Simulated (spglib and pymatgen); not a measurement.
Space group P4/mbm (No. 127); a = 12.798 Å, b = 12.798 Å, c = 4.200 Å, α = 90.00°, β = 90.00°, γ = 90.00°

```
atom  site  symmetry       x       y       z
----  ----  --------  ------  ------  ------
Y       4h      m.2m  0.1119  0.3881  0.5000
Y       4h      m.2m  0.3227  0.1773  0.5000
Y       2a     4/m..  0.0000  0.0000  0.0000
Co      8i       m..  0.2448  0.0255  0.0000
Ge      4g      m.2m  0.4314  0.0686  0.0000
Ge      8i       m..  0.1548  0.1979  0.0000
Ge      8j       m..  0.1670  0.0037  0.5000
```

Question: How many optical modes are there at Γ, of which symmetry, and which show in IR and Raman spectra?

Answer: Point group 4/mmm, 38 atoms in the primitive cell, 114 modes. Γ = 9A1g + 9A2g + 9B1g + 9B2g + 9Eg + 4A1u + 7A2u + 6B1u + 3B2u + 20Eu. Acoustic: A2u + Eu. IR active: 6A2u + 19Eu. Raman active: 9A1g + 9B1g + 9B2g + 9Eg. Silent: 9A2g + 4A1u + 6B1u + 3B2u. (Labels as in phonopy's character tables, standard setting.)

Structure: Materials Project mp-1207788, relaxed with DFT. (spglib and pymatgen; tolerance 0.01 Å.)
